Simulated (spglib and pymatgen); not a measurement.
**Y3Os structure problem**

```
Y3Os
1.0
    7.40399     0.00000     0.00000
    0.00000     9.08859     0.00000
    0.00000     0.00000     6.38559
Y Os
12 4
Direct
  0.67249   0.06397   0.33060
  0.32751   0.93603   0.66940
  0.82751   0.93603   0.83060
  0.17249   0.06397   0.16940
  0.17249   0.43603   0.16940
  0.82751   0.56397   0.83060
  0.32751   0.56397   0.66940
  0.67249   0.43603   0.33060
  0.54312   0.25000   0.87087
  0.45688   0.75000   0.12913
  0.95688   0.75000   0.37087
  0.04312   0.25000   0.62913
  0.88339   0.25000   0.03463
  0.11661   0.75000   0.96537
  0.61661   0.75000   0.53463
  0.38339   0.25000   0.46537
```

Task: Give the reciprocal lattice vectors (with 2π) and the volume of the Brillouin zone.

Result: rows in 1/Å:
```
0.8486  0.0000  0.0000
0.0000  0.6913  0.0000
0.0000  0.0000  0.9840
```

Zone volume 0.5773 Å⁻³.

Task: How many irreducible k-points remain of a Γ-centred 5×4×5 mesh, with time reversal?

Result: 27 of 100.

The structure is the DFT-relaxed one (GGA, GGA+U or r2SCAN) of Materials Project entry mp-1188757. Worked out with spglib and pymatgen to 0.01 Å.
